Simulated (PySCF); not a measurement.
Gas-phase reaction: 3 AlCl₂NH₂ + AlCl₃ + 2 H₂ → 3 AlCl₃.NH₃ + AlH

Method: PySCF energies plus ideal-gas RRHO corrections (1 bar). † marks an energy on the PBE0/def2-TZVP geometry and frequencies; other levels use their own. MP2 freezes the core. 6-31G* has spherical d functions here. All species are closed-shell singlets. B3LYP is the form with VWN-RPA correlation. Adducts (AlCl₃.NH₃) have no counterpoise correction, and HF, PBE, BLYP, B3LYP and PBE0 lack dispersion. AlCl₂NH₂: computed as isolated molecules; such fragments, hydroxides, amides, oligomers or adducts are transient or little studied in the gas. MP2 isn't extrapolated to the basis-set limit; its ΔH°(298 K) is -95.9 kJ in def2-SVP and -41.3 kJ in def2-TZVPP. The harmonic model lacks anharmonicity and excited electronic states, which grow with temperature; levels with a mode under 35 cm⁻¹ are left out. Soft modes under 120 cm⁻¹ make the harmonic entropy rough for AlCl₃.NH₃.

ΔH° and ΔS° at 298 K: B3LYP/6-31G* -94 kJ, -228 J/K; BLYP/def2-TZVP† 12 kJ, -239 J/K; HF/6-31G* -125 kJ, -238 J/K; MP2/def2-TZVPP† -41 kJ, -239 J/K; PBE0/def2-QZVP† -57 kJ, -239 J/K.

**Question.** With the heat capacities included, give log10 K (1 bar) at 500, 1000, 1200, 1600, 1800 K from B3LYP/6-31G*, BLYP/def2-TZVP†, HF/6-31G*, MP2/def2-TZVPP†, PBE0/def2-QZVP†.

**Answer.** 
| T (K) | B3LYP/6-31G* | BLYP/def2-TZVP† | HF/6-31G* | MP2/def2-TZVPP† | PBE0/def2-QZVP† |
|---|---|---|---|---|---|
| 500 | -2.2 | -13.9 | 0.4 | -8.3 | -6.7 |
| 1000 | -7.5 | -13.6 | -6.5 | -10.8 | -10.0 |
| 1200 | -8.4 | -13.5 | -7.6 | -11.2 | -10.5 |
| 1600 | -9.4 | -13.4 | -9.1 | -11.7 | -11.2 |
| 1800 | -9.8 | -13.4 | -9.5 | -11.8 | -11.3 |
